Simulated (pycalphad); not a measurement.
**Effect of W content in Al-W**

Computed with pycalphad from the COST 507 light-alloy database (1999), at 1 atm. These are 1990s assessments: newer ones move some temperatures and phases. Amounts are mole fractions of atoms.

| alloy | liquidus (°C) | first solid | solidus (°C) | phases at 627 °C |
|---|---|---|---|---|
| Al-12.37W (at.%) | 1329 | AL4W | 696 | AL5W 0.52, AL12W 0.48 |
| Al-24.75W (at.%) | 1697 | BCC_A2 | 1375 | AL4W 0.94, BCC_A2 0.06 |
| Al-37.12W (at.%) | 2506 | BCC_A2 | 1652 | AL4W 0.77, BCC_A2 0.23 |

Database names, with the compositions (at.%) that they take in these runs: AL4W: Al 80 W 20; AL5W: Al 83 W 17; AL12W: Al 92 W 8. BCC_A2 is bcc.
